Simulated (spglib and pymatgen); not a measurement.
Space group P-1 (No. 2); a = 6.1178 Å, b = 8.6672 Å, c = 10.5806 Å, α = 65.90°, β = 73.23°, γ = 89.72°

```json
[
 {"atom": "Ba", "site": "2i", "symmetry": "1", "x": "0.1614", "y": "0.4082", "z": "0.1748"},
 {"atom": "Ba", "site": "2i", "symmetry": "1", "x": "0.1586", "y": "0.9220", "z": "0.1732"},
 {"atom": "Ba", "site": "2i", "symmetry": "1", "x": "0.5115", "y": "0.2442", "z": "0.5002"},
 {"atom": "Tb", "site": "2i", "symmetry": "1", "x": "0.6669", "y": "0.1690", "z": "0.1621"},
 {"atom": "Tb", "site": "1g", "symmetry": "-1", "x": "0.0000", "y": "0.5000", "z": "0.5000"},
 {"atom": "Tb", "site": "1b", "symmetry": "-1", "x": "0.0000", "y": "0.0000", "z": "0.5000"},
 {"atom": "W", "site": "2i", "symmetry": "1", "x": "0.6631", "y": "0.6663", "z": "0.1689"},
 {"atom": "O", "site": "2i", "symmetry": "1", "x": "0.7895", "y": "0.0412", "z": "0.3454"},
 {"atom": "O", "site": "2i", "symmetry": "1", "x": "0.1604", "y": "0.3750", "z": "0.6926"},
 {"atom": "O", "site": "2i", "symmetry": "1", "x": "0.4732", "y": "0.7075", "z": "0.0402"},
 {"atom": "O", "site": "2i", "symmetry": "1", "x": "0.0490", "y": "0.2558", "z": "0.9962"},
 {"atom": "O", "site": "2i", "symmetry": "1", "x": "0.3760", "y": "0.5828", "z": "0.3359"},
 {"atom": "O", "site": "2i", "symmetry": "1", "x": "0.3126", "y": "0.1012", "z": "0.2963"},
 {"atom": "O", "site": "2i", "symmetry": "1", "x": "0.6854", "y": "0.4328", "z": "0.1794"},
 {"atom": "O", "site": "2i", "symmetry": "1", "x": "0.0358", "y": "0.7332", "z": "0.5263"},
 {"atom": "O", "site": "2i", "symmetry": "1", "x": "0.3475", "y": "0.0951", "z": "0.8559"}
]
```

Problem. How many optical modes are there at Γ, of which symmetry, and which show in IR and Raman spectra?

Solution. Point group -1, 30 atoms in the primitive cell, 90 modes. Γ = 42Ag + 48Au. Acoustic: 3Au. IR active: 45Au. Raman active: 42Ag. Silent: none. (Labels as in phonopy's character tables, standard setting.)

The structure is the DFT-relaxed one (GGA, GGA+U or r2SCAN) of Materials Project entry mp-1228418. By spglib and pymatgen, symprec 0.01 Å.
